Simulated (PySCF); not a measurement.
Gas-phase reaction: 2 vinylsilane + 3 Si2H6 ⇌ 4 CH3SiH2 + 2 Si2H5

Energies from PySCF, thermal terms from the rigid-rotor harmonic-oscillator model, ideal gas at 1 bar. † marks an energy on the PBE0/def2-TZVP geometry and frequencies. MP2 and CCSD(T) freeze the core. Open shells (unrestricted): CH3SiH2 (multiplicity 2), Si2H5 (multiplicity 2); the rest are closed-shell singlets. B3LYP is the form with VWN-RPA correlation. CH3SiH2, Si2H5: computed as isolated molecules; such fragments, hydroxides, amides, oligomers or adducts are transient or little studied in the gas. MP2 isn't extrapolated to the basis-set limit; its ΔH°(298 K) is 562.5 kJ in def2-SVP and 589.2 kJ in def2-TZVPP. CCSD(T) isn't extrapolated to the basis-set limit; its ΔH°(298 K) is 588.4 kJ in def2-SVP and 605.0 kJ in def2-TZVPP. The harmonic model lacks anharmonicity and excited electronic states, which grow with temperature; levels with a mode under 35 cm⁻¹ are left out. Internal rotation in vinylsilane, Si2H6, CH3SiH2, Si2H5 is treated as a harmonic vibration of one conformer, which makes the entropy rough.

```tsv
level	ΔE electronic, kJ	ΔH°(298 K), kJ	ΔS°(298 K), J/K	ΔG°(1000 K), kJ
B3LYP/def2-TZVP†	564	580	261	322
CCSD(T)/def2-TZVPP†	589	605	261	347
HF/def2-TZVP†	409	425	261	167
M06-2X/def2-TZVP†	542	558	261	300
MP2/def2-SVP†	546	562	261	305
MP2/def2-TZVPP†	573	589	261	331
PBE/def2-TZVP†	522	538	261	280
r2SCAN/def2-TZVP†	497	513	261	255
ωB97M-V/def2-TZVP†	613	630	261	372
```
ΔH° is lowest at HF/def2-TZVP† and highest at ωB97M-V/def2-TZVP†. No reference value is set beside these.
